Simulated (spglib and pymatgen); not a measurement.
**HoPS in Pnma**

Space group Pnma (No. 62); a = 5.3327 Å, b = 5.2945 Å, c = 16.6429 Å, α = 90.00°, β = 90.00°, γ = 90.00°

| atom | site | symmetry | x | y | z |
|---|---|---|---|---|---|
| Ho | 4c | .m. | 0.0163 | 0.7500 | 0.1381 |
| Ho | 4c | .m. | 0.0138 | 0.2500 | 0.3534 |
| P | 8d | 1 | 0.2940 | 0.0378 | 0.0029 |
| S | 4c | .m. | 0.0150 | 0.7500 | 0.3110 |
| S | 4c | .m. | 0.0102 | 0.2500 | 0.1842 |

Question: Expand the sites to the full conventional cell.

Answer: 24 atoms, in fractional coordinates:

| atom | x | y | z |
|---|---|---|---|
| Ho | 0.0163 | 0.7500 | 0.1381 |
| Ho | 0.4837 | 0.2500 | 0.6381 |
| Ho | 0.5163 | 0.7500 | 0.3619 |
| Ho | 0.9837 | 0.2500 | 0.8619 |
| Ho | 0.0138 | 0.2500 | 0.3534 |
| Ho | 0.4862 | 0.7500 | 0.8534 |
| Ho | 0.5138 | 0.2500 | 0.1466 |
| Ho | 0.9862 | 0.7500 | 0.6466 |
| P | 0.2060 | 0.5378 | 0.5029 |
| P | 0.2060 | 0.9622 | 0.5029 |
| P | 0.2940 | 0.0378 | 0.0029 |
| P | 0.2940 | 0.4622 | 0.0029 |
| P | 0.7060 | 0.5378 | 0.9971 |
| P | 0.7060 | 0.9622 | 0.9971 |
| P | 0.7940 | 0.0378 | 0.4971 |
| P | 0.7940 | 0.4622 | 0.4971 |
| S | 0.0150 | 0.7500 | 0.3110 |
| S | 0.4850 | 0.2500 | 0.8110 |
| S | 0.5150 | 0.7500 | 0.1890 |
| S | 0.9850 | 0.2500 | 0.6890 |
| S | 0.0102 | 0.2500 | 0.1842 |
| S | 0.4898 | 0.7500 | 0.6842 |
| S | 0.5102 | 0.2500 | 0.3158 |
| S | 0.9898 | 0.7500 | 0.8158 |

Structure: Materials Project mp-1190574, relaxed with DFT. (spglib and pymatgen; tolerance 0.01 Å.)
